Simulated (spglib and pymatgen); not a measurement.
## Li$_{3}$SbS$_{3}$ structure problem

Space group Pna2₁ (No. 33); a = 7.962 Å, b = 6.787 Å, c = 10.105 Å, α = β = γ = 90.00°

| atom | site | symmetry | x | y | z |
|---|---|---|---|---|---|
| Li | 4a | 1 | 0.4420 | 0.4581 | 0.2254 |
| Li | 4a | 1 | 0.0890 | 0.6546 | 0.1822 |
| Li | 4a | 1 | 0.2579 | 0.1260 | 0.3847 |
| Sb | 4a | 1 | 0.2348 | 0.6060 | 0.4999 |
| S | 4a | 1 | 0.1620 | 0.3049 | 0.1838 |
| S | 4a | 1 | 0.4643 | 0.3636 | 0.4917 |
| S | 4a | 1 | 0.1781 | 0.2974 | 0.8066 |

Q: Which reflections appear in the electron diffraction pattern down [210]?

A: one of each Friedel pair, out to 0.64 1/Å (kinematic intensities, thin crystal, no double diffraction; above 0.5 % of the strongest):

| hkl | g (1/Å) | d (Å) | I (%) |
|---|---|---|---|
| 002 | 0.198 | 5.052 | 22 |
| 1 -2 0 | 0.320 | 3.122 | 18 |
| 1 -2 1 | 0.335 | 2.983 | 23 |
| 1 -2 -1 | 0.335 | 2.983 | 23 |
| 1 -2 2 | 0.377 | 2.656 | 72 |
| 1 -2 -2 | 0.377 | 2.656 | 72 |
| 004 | 0.396 | 2.526 | 100 |
| 1 -2 3 | 0.437 | 2.290 | 6.4 |
| 1 -2 -3 | 0.437 | 2.290 | 6.4 |
| 1 -2 4 | 0.509 | 1.964 | 15 |
| 1 -2 -4 | 0.509 | 1.964 | 15 |
| 1 -2 5 | 0.589 | 1.697 | 9.8 |
| 1 -2 -5 | 0.589 | 1.697 | 9.8 |
| 006 | 0.594 | 1.684 | 85 |
| 2 -4 0 | 0.641 | 1.561 | 3.7 |

Structure: Materials Project mp-1194339, relaxed with DFT. Worked out with spglib and pymatgen to 0.01 Å.
